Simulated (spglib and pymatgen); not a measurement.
# GdIr$_{3}$ structure problem

The cell below is in an arbitrary setting: basis, origin, orientation and order of atoms are not standard.

```cif
data_Gd2Ir6
_chemical_formula_sum 'Gd2 Ir6'
_space_group_name_H-M_alt 'P 1'
_space_group_IT_number 1
_cell_length_a 4.05643
_cell_length_b 5.73666
_cell_length_c 5.73666
_cell_angle_alpha 90.000
_cell_angle_beta 90.000
_cell_angle_gamma 90.000
loop_
_space_group_symop_operation_xyz
  'x, y, z'
loop_
_atom_site_label
_atom_site_type_symbol
_atom_site_fract_x
_atom_site_fract_y
_atom_site_fract_z
_atom_site_occupancy
Gd1 Gd 0.92323 0.26599 0.73825 1
Gd2 Gd 0.92323 0.76599 0.23825 1
Ir1 Ir 0.42323 0.01599 0.98825 1
Ir2 Ir 0.42323 0.51599 0.48825 1
Ir3 Ir 0.42323 0.01599 0.48825 1
Ir4 Ir 0.42323 0.51599 0.98825 1
Ir5 Ir 0.92323 0.26599 0.23825 1
Ir6 Ir 0.92323 0.76599 0.73825 1
```

Find the space group, the conventional cell and the occupied Wyckoff positions.

Cubic, point group m-3m, Pearson symbol cP4, Cu3Au type structure; the primitive cell holds 4 atoms. Sites, in one of the equivalent choices of origin:

Space group Pm-3m (No. 221); a = 4.056 Å, b = 4.056 Å, c = 4.056 Å, α = 90.00°, β = 90.00°, γ = 90.00°

```json
[
 {"atom": "Gd", "site": "1a", "symmetry": "m-3m", "x": "0.0000", "y": "0.0000", "z": "0.0000"},
 {"atom": "Ir", "site": "3c", "symmetry": "4/mm.m", "x": "0.0000", "y": "0.5000", "z": "0.5000"}
]
```

The structure is the DFT-relaxed one (GGA, GGA+U or r2SCAN) of Materials Project entry mp-510400. By spglib and pymatgen, symprec 0.01 Å.
